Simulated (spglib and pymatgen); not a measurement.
Space group Cmcm (No. 63); a = 6.774 Å, b = 11.198 Å, c = 8.424 Å, α = β = γ = 90.00°

```tsv
atom	site	symmetry	x	y	z
Rb	4b	2/m..	0.0000	0.5000	0.0000
Zr	4c	m2m	0.0000	0.1928	0.2500
Mn	4c	m2m	0.0000	0.1888	0.7500
F	8g	..m	0.3024	0.1436	0.2500
F	8g	..m	0.1848	0.3485	0.2500
F	8f	m..	0.0000	0.2002	0.0057
F	4c	m2m	0.0000	0.0072	0.2500
```

Q: Decompose the zone-centre vibrations into irreducible representations and say which are IR or Raman active.

A: Point group mmm, 20 atoms in the primitive cell, 60 modes. Γ = 9Ag + 8B1g + 3B2g + 7B3g + 4Au + 9B1u + 11B2u + 9B3u. Acoustic: B1u + B2u + B3u. IR active: 8B1u + 10B2u + 8B3u. Raman active: 9Ag + 8B1g + 3B2g + 7B3g. Silent: 4Au. (Labels as in phonopy's character tables, standard setting.)

Q: Which tensor components does the point group allow?

A: 
| Item | Value |
|---|---|
| Point group | mmm |
| Centre of inversion | yes |
| Chiral (Sohncke) group | no |
| Spontaneous polarisation | forbidden |
| Dielectric tensor | 3 independent; non-zero ε11, ε22, ε33 |
| Piezoelectric tensor | all zero |
| Elastic tensor | 9 independent; non-zero C11, C12, C13, C22, C23, C33, C44, C55, C66 |

(Cartesian frame: a along x, b in the xy plane; Voigt indices.)

Structure: Materials Project mp-555669, relaxed with DFT. By spglib and pymatgen, symprec 0.01 Å.
